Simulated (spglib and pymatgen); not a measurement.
# CaCu in P2₁/m

Space group P2₁/m (No. 11); a = 5.787 Å, b = 4.188 Å, c = 19.558 Å, α = 90.00°, β = 94.56°, γ = 90.00°

| atom | site | symmetry | x | y | z |
|---|---|---|---|---|---|
| Ca | 2e | m | 0.3451 | 0.2500 | 0.8715 |
| Ca | 2e | m | 0.5459 | 0.2500 | 0.6713 |
| Ca | 2e | m | 0.2408 | 0.2500 | 0.4722 |
| Ca | 2e | m | 0.9400 | 0.2500 | 0.2717 |
| Ca | 2e | m | 0.1446 | 0.2500 | 0.0721 |
| Cu | 2e | m | 0.1951 | 0.7500 | 0.1886 |
| Cu | 2e | m | 0.0528 | 0.2500 | 0.6115 |
| Cu | 2e | m | 0.7500 | 0.2500 | 0.4115 |
| Cu | 2e | m | 0.4036 | 0.2500 | 0.2116 |
| Cu | 2e | m | 0.6043 | 0.2500 | 0.0113 |

**Question.** Do the factor-group analysis of the Γ-point phonons.

**Answer.** Point group 2/m, 20 atoms in the primitive cell, 60 modes. Γ = 20Ag + 10Bg + 10Au + 20Bu. Acoustic: Au + 2Bu. IR active: 9Au + 18Bu. Raman active: 20Ag + 10Bg. Silent: none. (Labels as in phonopy's character tables, standard setting.)

Structure: Materials Project mp-30471, relaxed with DFT. Worked out with spglib and pymatgen to 0.01 Å.
